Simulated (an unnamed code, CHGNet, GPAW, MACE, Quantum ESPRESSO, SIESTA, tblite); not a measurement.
# Which run comes nearest? RbB5H5 (P2_1/c) (88 atoms)

The cell holds 88 atoms: 8 Rb, 40 B and 40 H. Its edges and angles: a = 7.042 Å, b = 11.369 Å, c = 14.504 Å, α = 90.0°, β = 114.8°, γ = 90.0°. It derives from RbB5H5 (P2_1/c), repeated 1×1×1. RbB5H5, space group P2_1/c, structure from the Crystallography Open Database, 1 x 1 x 1 conventional cells; every coordinate displaced by a Gaussian of 0.02 Å; bonds to H set to neutron lengths (C-H 1.089, N-H 1.015, O-H 0.983, B-H 1.19 Å) where the listed ones are shorter. Then every atom was moved at random, 0.03 Å r.m.s. a Cartesian component (hydrogen 0.6 of that).

Geometry: as in the input.

The reference, a calculation:

- method: Kohn-Sham DFT, PBE, SSSP efficiency 1.3.0 pseudopotentials, plane waves (Quantum ESPRESSO 7.5); sssp-pbe-1.3.0-efficiency, cutoffs 45/360 Ry, Γ point
- r.m.s. force component: 2.032 eV/Å
- longest force: 13.59 eV/Å
- pressure: 2.092 GPa
- gap (highest filled to lowest empty level): 3.181 eV
- time: 2.6 min on 2 MPI ranks of Arm Neoverse N1, shared host
- CPU time: 5.2 min

Runs, in no order:
A. SIESTA PBE, DZ, shift 0.01 Ry, mesh 300 Ry: Kohn-Sham DFT, PBE, PseudoDojo 0.4.1 norm-conserving pseudopotentials (converted to PSML), numerical atomic orbitals (DZ), diagonalisation
B. SIESTA PBE, SZ, shift 0.01 Ry, mesh 300 Ry: Kohn-Sham DFT, PBE, PseudoDojo 0.4.1 norm-conserving pseudopotentials (converted to PSML), numerical atomic orbitals (SZ), diagonalisation
C. GPAW PBE, LCAO dzp, h 0.2 Å: Kohn-Sham DFT, PBE, PAW, atomic orbitals (dzp)
D. tblite GFN1-xTB: GFN1-xTB tight binding, diagonalisation
E. QE PBE, gbrv-1.5, 40/200 Ry: Kohn-Sham DFT, PBE, GBRV 1.5 ultrasoft pseudopotentials, plane waves

**Question.** Rank the runs by how far their forces lie from the reference's, least first.

E, C, A, D, B.

| run | Δ force, r.m.s. (meV/Å) | share of r.m.s. force (%) | CPU time |
| --- | --- | --- | --- |
| E. QE PBE, gbrv-1.5, 40/200 Ry | 20.8 | 1.02 | 4.3 min |
| C. GPAW PBE, LCAO dzp, h 0.2 Å | 245 | 12.0 | – |
| A. SIESTA PBE, DZ, shift 0.01 Ry, mesh 300 Ry | 360 | 17.7 | – |
| D. tblite GFN1-xTB | 639 | 31.5 | – |
| B. SIESTA PBE, SZ, shift 0.01 Ry, mesh 300 Ry | 1076 | 52.9 | – |

Periodic xTB results under one method name differ between programs and library versions. The published positions, changed by the recipe (random displacements or longer bonds to H), lie far from the minimum at this level of theory. The electronic-structure runs sample only Γ, in a cell whose shortest periodic width is 6 Å.

[Hosts, paths, dates, database ids (printed as entryN), source tags and the programs' standing remarks are cut or masked in the printed files.]
